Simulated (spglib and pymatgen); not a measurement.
Here is the system:

```cif
data_Ge6Y10
_chemical_formula_sum 'Y10 Ge6'
_space_group_name_H-M_alt 'P 1'
_space_group_IT_number 1
_cell_length_a 8.49320
_cell_length_b 8.49320
_cell_length_c 6.44542
_cell_angle_alpha 90.000
_cell_angle_beta 90.000
_cell_angle_gamma 120.000
loop_
_space_group_symop_operation_xyz
  'x, y, z'
loop_
_atom_site_label
_atom_site_type_symbol
_atom_site_fract_x
_atom_site_fract_y
_atom_site_fract_z
_atom_site_occupancy
Y1 Y 0.00000 0.75703 0.75000 1
Y2 Y 0.00000 0.24297 0.25000 1
Y3 Y 0.24297 0.00000 0.25000 1
Y4 Y 0.75703 0.00000 0.75000 1
Y5 Y 0.24297 0.24297 0.75000 1
Y6 Y 0.75703 0.75703 0.25000 1
Y7 Y 0.33333 0.66667 0.50000 1
Y8 Y 0.66667 0.33333 0.50000 1
Y9 Y 0.66667 0.33333 0.00000 1
Y10 Y 0.33333 0.66667 0.00000 1
Ge1 Ge 0.39338 0.00000 0.75000 1
Ge2 Ge 0.60662 0.00000 0.25000 1
Ge3 Ge 0.39338 0.39338 0.25000 1
Ge4 Ge 0.60662 0.60662 0.75000 1
Ge5 Ge 0.00000 0.39338 0.75000 1
Ge6 Ge 0.00000 0.60662 0.25000 1
```

Task: Find the space group, the conventional cell and the occupied Wyckoff positions.

Result: Hexagonal, point group 6/mmm, Pearson symbol hP16; the primitive cell holds 16 atoms. Sites, in one of the equivalent choices of origin:

Space group P6₃/mcm (No. 193); a = b = 8.4932 Å, c = 6.4454 Å, α = β = 90.00°, γ = 120.00°

```
atom  site  symmetry       x       y       z
----  ----  --------  ------  ------  ------
Y       6g       m2m  0.2430  0.2430  0.7500
Y       4d       3.2  0.3333  0.6667  0.0000
Ge      6g       m2m  0.3934  0.3934  0.2500
```

Structure: Materials Project mp-17751, relaxed with DFT. By spglib and pymatgen, symprec 0.01 Å.
